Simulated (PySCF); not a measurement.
Gas-phase reaction: 2 AlH + 5 N2H2 = 2 AlH3.NH3 + 4 N2

Energies from PySCF, thermal terms from the rigid-rotor harmonic-oscillator model, ideal gas at 1 bar. † marks an energy on the PBE0/def2-TZVP geometry and frequencies; other levels use their own. CCSD(T) freezes the core. 6-31G* has spherical d functions here. All species are closed-shell singlets. B3LYP is the form with VWN-RPA correlation. Adducts (AlH3.NH3) have no counterpoise correction, and HF, PBE, BLYP, B3LYP and PBE0 lack dispersion. AlH3.NH3: computed as isolated molecules; such fragments, hydroxides, amides, oligomers or adducts are transient or little studied in the gas. CCSD(T) isn't extrapolated to the basis-set limit; its ΔH°(298 K) is -1598.4 kJ in def2-SVP and -1570.4 kJ in def2-TZVPP. The harmonic model lacks anharmonicity and excited electronic states, which grow with temperature; levels with a mode under 35 cm⁻¹ are left out.

ΔH° and ΔS° at 298 K: B3LYP/6-31G* -1472 kJ, -160 J/K; B3LYP/def2-TZVP† -1490 kJ, -160 J/K; BLYP/def2-TZVP† -1445 kJ, -160 J/K; CCSD(T)/def2-SVP† -1598 kJ, -160 J/K; HF/6-31G* -1674 kJ, -159 J/K; M06-2X/def2-TZVP† -1548 kJ, -160 J/K.

Question: With the heat capacities included, give log10 K (1 bar) at 500, 800, 1200, 1400, 1800 K from B3LYP/6-31G*, B3LYP/def2-TZVP†, BLYP/def2-TZVP†, CCSD(T)/def2-SVP†, HF/6-31G*, M06-2X/def2-TZVP†.

Answer: 
```csv
T (K),B3LYP/6-31G*,B3LYP/def2-TZVP†,BLYP/def2-TZVP†,CCSD(T)/def2-SVP†,HF/6-31G*,M06-2X/def2-TZVP†
500,145.7,147.6,142.9,158.9,166.8,153.6
800,88.7,89.9,86.9,96.9,101.8,93.6
1200,57.3,58.1,56.1,62.8,66.1,60.6
1400,48.4,49.1,47.4,53.2,56.0,51.3
1800,36.6,37.2,35.9,40.4,42.6,38.9
```
